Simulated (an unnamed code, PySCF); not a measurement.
Another site gives an ion 66917.02 eV lower (`O[SiH2]Br`) at the level CAM-B3LYP-D3(BJ)/def2-TZVPD (PySCF).

These are frozen-core CCSD(T)/def2-TZVPD // CAM-B3LYP-D3(BJ)/def2-TZVPD (unnamed code) values and carry that method's errors.

Input for the unnamed code:
```yaml
crystal:
  periodic: [false, false, false]
  atoms:
    - { symbol: C, position_ang: [-1.421713, -0.484546, 0.644482] }
    - { symbol: O, position_ang: [-0.028153, -0.546558, 0.432724] }
    - { symbol: Si, position_ang: [0.801566, 0.296247, -0.694599] }
    - { symbol: O, position_ang: [2.3904, 0.252775, -0.324084] }
    - { symbol: H, position_ang: [-1.959298, -1.058556, -0.114061] }
    - { symbol: H, position_ang: [-1.639084, -0.913034, 1.621511] }
    - { symbol: H, position_ang: [-1.784709, 0.547141, 0.627063] }
    - { symbol: H, position_ang: [0.266575, 1.679503, -0.704561] }
    - { symbol: H, position_ang: [0.695266, -0.31002, -2.033717] }
    - { symbol: H, position_ang: [2.679149, 0.537049, 0.545244] }
basis:
  gaussian: { orbitals: def2-TZVPD }
correlation:
  method: ccsd_t
```

Output:

```
Functional definition: HF
1450 factors; integrals over basis functions are off by at most 1.0e-3 eV
mean field evaluation 1: about -13062.9031 eV, gradient 4.6e1 eV
mean field evaluation 2: about -13062.9952 eV, gradient 4.6e1 eV
mean field evaluation 4: about -13066.9187 eV, gradient 3.6e0 eV
mean field evaluation 8: about -13066.9653 eV, gradient 2.2e-1 eV
mean field evaluation 16: about -13065.5434 eV, gradient 2.9e1 eV
mean field -13066.96543484 eV, -480.2021226229 hartree, gradient 2.8e-6 eV, S^2 0.000000; 0 other end points of the search recorded, 0 dependent functions left out
8 core orbitals not correlated
reference -13066.96543484 eV, -480.2021226229 hartree; 13, 13 occupied and 193, 193 virtual orbitals, 1450 factors
second order -20.79402872 eV of doubles, -0.00000000 eV of singles
cycle   1  -21.10932560 eV  change   -3.2e-1 eV  update   9.7e-2
cycle   2  -21.62155095 eV  change   -5.1e-1 eV  update   2.8e-2
cycle   3  -21.73626476 eV  change   -1.1e-1 eV  update   1.4e-2
cycle   4  -21.72482349 eV  change    1.1e-2 eV  update   2.9e-3
cycle   5  -21.72422825 eV  change    6.0e-4 eV  update   1.4e-3
cycle   6  -21.72488630 eV  change   -6.6e-4 eV  update   4.1e-4
cycle   7  -21.72470117 eV  change    1.9e-4 eV  update   1.6e-4
cycle   8  -21.72464743 eV  change    5.4e-5 eV  update   5.2e-5
cycle   9  -21.72466282 eV  change   -1.5e-5 eV  update   1.9e-5
perturbative correction -0.75159628 eV, -0.0276206537 hartree
Total energy: -13089.44169393 eV, -481.0281099098 hartree
```

Cost: very roughly 2.7 core-minutes.
